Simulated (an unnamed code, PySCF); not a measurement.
Isomers of C2H2: 1 is C#C, 2 is [C]=C; one conformer of each (the lowest of an xTB search), B3LYP-D3(BJ)/def2-TZVP minima.
Isomer 1 (charge 0, multiplicity 1):
```xyz
4

C      0.586     0.066    -0.101
C     -0.586    -0.066     0.101
H      1.627     0.183    -0.281
H     -1.627    -0.183     0.281
```
Isomer 2 (charge 0, multiplicity 1):
```xyz
4

C      1.2415    -0.0675    -0.0319
C     -0.0470     0.0026     0.0012
H     -0.6481    -0.9035     0.0135
H     -0.5464     0.9684     0.0172
```

No zero-point or thermal terms.

Cores are frozen in the correlated methods. CBS(a, b) extrapolates the correlation energy as X⁻³ and adds the Hartree–Fock energy of set b. Rows in 6-31G*, STO-3G carry no dispersion term and start afresh at each structure (6-31G* with six Cartesian d functions).

Programs: unnamed code (Gaussian orbitals); PySCF for 6-31G* rows, STO-3G rows, the dispersion terms. Each number belongs to the level named beside it.

```tsv
level	electronic energy of isomer 2 less that of isomer 1 (kJ/mol)
HF/STO-3G	173.0
HF/6-31G*	142.4
HF/cc-pVDZ	138.3
HF/cc-pVTZ	146.9
BLYP-D4/def2-TZVPP	181.6
r2SCAN-D3(BJ)/def2-TZVPP	187.3
B3LYP-D3(BJ)/def2-TZVPP	180.4
CCSD/cc-pVDZ	[?]
CCSD(T)/CBS(cc-pVTZ, cc-pVQZ)	189.2
```

Question: Fill in the missing entries.

Answer: 
- CCSD/cc-pVDZ, electronic energy of isomer 2 less that of isomer 1 (kJ/mol): 167.3

The unnamed code is an electronic-structure program.
